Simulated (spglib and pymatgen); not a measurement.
```
CELL_PARAMETERS angstrom
      3.69814     0.00000     0.00000
     -1.84907     3.20268     0.00000
      0.00000     0.00000    16.33783
ATOMIC_POSITIONS crystal
  Y  0.66667 0.33333 0.41128
  Y  0.33333 0.66667 0.58872
  Y  0.33333 0.66667 0.91128
  Y  0.66667 0.33333 0.08872
  C  0.00000 0.00000 0.25000
  C  0.00000 0.00000 0.75000
  N  0.00000 0.00000 0.67492
  N  0.00000 0.00000 0.32508
  N  0.00000 0.00000 0.17492
  N  0.00000 0.00000 0.82508
  O  0.66667 0.33333 0.94834
  O  0.33333 0.66667 0.05166
  O  0.33333 0.66667 0.44834
  O  0.66667 0.33333 0.55166
```

**Question.** Compute the reciprocal basis b1, b2, b3 (a_i·b_j = 2π δ_ij).

**Answer.** rows in 1/Å:
```
1.6990  0.9809  0.0000
0.0000  1.9619  0.0000
0.0000  0.0000  0.3846
```

Zone volume 1.282 Å⁻³.

**Question.** How many irreducible k-points remain of a Γ-centred 10×10×2 mesh, with time reversal?

**Answer.** 28 of 200.

The structure is the DFT-relaxed one (GGA, GGA+U or r2SCAN) of Materials Project entry mp-558658. Analysis: spglib and pymatgen, 0.01 Å.
